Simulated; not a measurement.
Consider the formation energy of InSb (Imm2) from the elements. Reaction: Sb (R-3m) + In (I4/mmm) → InSb (Imm2). A negative value means that the right-hand side lies lower. The value is per atom of the solid.

InSb (Imm2), 4 atoms in the cell, strained: lattice held at the given values; this is a structure built by hand that this text hasn't matched to a measured one, k-point mesh 5×7×6 on the run's own vectors.
```xyz
4
Lattice="5.9550 0.0000 0.0000 0.0000 4.2108 0.0000 0.0000 0.0000 4.9845" Properties=species:S:1:pos:R:3 pbc="T T T"
In    -0.1333     0.0000     0.0000
Sb     1.6221     2.1054     0.0000
In     2.8442     2.1054     2.4922
Sb     4.5996     4.2108     2.4922
```

Sb (R-3m), 2 atoms in the cell, k-point mesh 10×10×10 on the run's own vectors. Conventional cell: a = 4.324 Å, b = 4.324 Å, c = 11.050 Å, α = 90.00°, β = 90.00°, γ = 120.00°.

In (I4/mmm), 1 atom in the cell, k-point mesh 24×24×24 on the run's own vectors. Conventional cell: a = 3.3743 Å, b = 3.3743 Å, c = 4.5822 Å, α = 90.00°, β = 90.00°, γ = 90.00°.

Computed with an electronic-structure code (plane waves, PAW), the program's default PAW set, cutoff 420 eV, 500 eV for r2SCAN. The structures are at rest with PBE+D3(BJ), within the held lattices; other levels are single points on them. HSE06 runs on coarser k-point meshes, mended by the PBE difference between the two meshes. Some cells are metallic or hold partly filled levels, where a hybrid on a coarse mesh is less sure. Neutral cells; Fermi-Dirac smearing of at most 0.10 eV in the solids, energies taken to zero width. The lattices are those relaxed with PBE+D3(BJ) or held as stated, so at other levels the solids can be strained, which adds to the spread. A dispersion term (D3(BJ), or D4 for r2SCAN) was computed beside these levels and is taken off wherever the name lacks it. The PAW files were made for PBE and serve at the other functionals too. Space groups of crystals are read within 0.01 Å. Static lattices, no vibrational contributions. Spin-orbit coupling is left out.

Levels: PBE, PBE+D3(BJ), LDA, r2SCAN, r2SCAN+D4, HSE06.

Q: Is the change downhill or uphill at each level?

A: uphill: PBE (0.04), PBE+D3(BJ) (0.09); too close to call: LDA (0.01); downhill: r2SCAN (-0.10), r2SCAN+D4 (-0.08), HSE06 (-0.07) (values in eV/atom; within 0.02 eV/atom of zero counts as too close to call). The levels shown span 0.19 eV/atom, from r2SCAN (-0.10) to PBE+D3(BJ) (0.09). They disagree on the sign.

The program is an electronic-structure code.
